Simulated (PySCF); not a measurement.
Gas-phase reaction: 2 SnHF₃ = SnF₂ + SnH₂ + 2 F₂

Method: PySCF energies (xtb for GFN2) plus ideal-gas RRHO corrections (1 bar). † marks an energy on the PBE0/def2-TZVP geometry and frequencies; other levels use their own. CCSD(T) freezes the core. All species are closed-shell singlets. Sn: scalar-relativistic def2 core potential, no spin-orbit coupling. SnHF₃, SnH₂: computed as isolated molecules; such fragments, hydroxides, amides, oligomers or adducts are transient or little studied in the gas. CCSD(T) isn't extrapolated to the basis-set limit; its ΔH°(298 K) is 1230.8 kJ in def2-SVP and 1281.0 kJ in def2-TZVPP. The harmonic model lacks anharmonicity and excited electronic states, which grow with temperature; levels with a mode under 35 cm⁻¹ are left out.

ΔH° and ΔS° at 298 K: BLYP/def2-TZVP† 1159 kJ, 291 J/K; CCSD(T)/def2-SVP† 1231 kJ, 291 J/K; GFN2-xTB 667 kJ, 257 J/K; PBE/def2-SVP 1140 kJ, 287 J/K; PBE0/def2-SVP† 1194 kJ, 291 J/K; PBE0/def2-TZVP 1263 kJ, 291 J/K.

Q: With the heat capacities included, give log10 K (1 bar) at 500, 1000, 1600, 1800, 2500 K from BLYP/def2-TZVP†, CCSD(T)/def2-SVP†, GFN2-xTB, PBE/def2-SVP, PBE0/def2-SVP†, PBE0/def2-TZVP.

A: 
| T (K) | BLYP/def2-TZVP† | CCSD(T)/def2-SVP† | GFN2-xTB | PBE/def2-SVP | PBE0/def2-SVP† | PBE0/def2-TZVP |
|---|---|---|---|---|---|---|
| 500 | -106.0 | -113.5 | -56.5 | -104.2 | -109.7 | -116.9 |
| 1000 | -45.8 | -49.6 | -22.1 | -45.0 | -47.7 | -51.3 |
| 1600 | -23.5 | -25.9 | -9.5 | -23.1 | -24.7 | -26.9 |
| 1800 | -19.4 | -21.5 | -7.2 | -19.1 | -20.5 | -22.5 |
| 2500 | -10.3 | -11.8 | -2.1 | -10.1 | -11.1 | -12.5 |
